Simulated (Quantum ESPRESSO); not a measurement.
Quantum ESPRESSO 7.5, DFT, PBE, plane waves, SSSP 1.1.2 efficiency PBE: a series of growing systems, each on 64 ranks. The k mesh and basis are held over the series and aren't claimed converged, least of all for the small cells.

```
Item                          Result
-------------------  ---------------
task                             scf
k mesh                         2×2×1
ecutwfc                        45 Ry
ecutrho                       360 Ry
occupations                 smearing
smearing                          mv
degauss                      0.02 Ry
tprnfor                         true
tstress                        false
k-point pools (-nk)                2
diagonalization      david (default)
mixing_mode          plain (default)
mixing_beta            0.7 (default)
mixing_ndim              8 (default)
```

It runs on a single node (AMD EPYC (Zen 5), 96 cores on 1 socket, no SMT, 12 L3 cache groups; 94 cores' worth of CPU time may be used).

Wall times, medians of two to five repeats, each run alone on the node (launch to exit). Unless noted, each process is bound to its own block of adjacent cores. The times hold for this build (conda-forge: Open MPI 5.0, OpenMP, OpenBLAS 0.3.34 (pthreads), FFTW, ScaLAPACK, ELPA). Scratch files lie in a memory file system.

Measured:

```
system                                                                                        conv_thr  bands  electrons  G-vectors of the density  SCF iterations  wall time  peak memory
------------------------------------------------------------------------------------------  ----------  -----  ---------  ------------------------  --------------  ---------  -----------
unreconstructed Si(100) slab of 2 layers, 2x2, atoms displaced (Si8), unrelaxed, 8 atoms      8e-09 Ry     20         32                    704459              13     3.68 s      3.8 GiB
unreconstructed Si(100) slab of 3 layers, 2x2, atoms displaced (Si12), unrelaxed, 12 atoms  1.2e-08 Ry     29         48                    767379              18     5.30 s      4.3 GiB
unreconstructed Si(100) slab of 4 layers, 2x2, atoms displaced (Si16), unrelaxed, 16 atoms  1.6e-08 Ry     38         64                    830035              20     10.9 s      5.2 GiB
```

Still to run:

| system | conv_thr | bands | electrons | G-vectors of the density |
|---|---|---|---|---|
| unreconstructed Si(100) slab of 6 layers, 2x2, atoms displaced (Si24), unrelaxed, 24 atoms | 2.4e-08 Ry | 58 | 96 | 954481 |
| unreconstructed Si(100) slab of 8 layers, 2x2, atoms displaced (Si32), unrelaxed, 32 atoms | 3.2e-08 Ry | 77 | 128 | 1078921 |

Task: Estimate time and memory of the remaining systems.

Result: The two largest measured give a power of ln(10.9/5.30) / ln(16/12) = 2.51 in the count of atoms; the table sets what it predicts beside the runs.

```
system                                                                                      time by that power  SCF iterations  wall time  peak memory
------------------------------------------------------------------------------------------  ------------------  --------------  ---------  -----------
unreconstructed Si(100) slab of 6 layers, 2x2, atoms displaced (Si24), unrelaxed, 24 atoms                30 s              24     17.7 s      5.5 GiB
unreconstructed Si(100) slab of 8 layers, 2x2, atoms displaced (Si32), unrelaxed, 32 atoms                62 s              24     25.2 s      6.5 GiB
```

From the smallest system to the largest the time grows as the power 1.4 of the count of atoms; from step to step the powers are 0.9, 2.5, 1.2, 1.2.
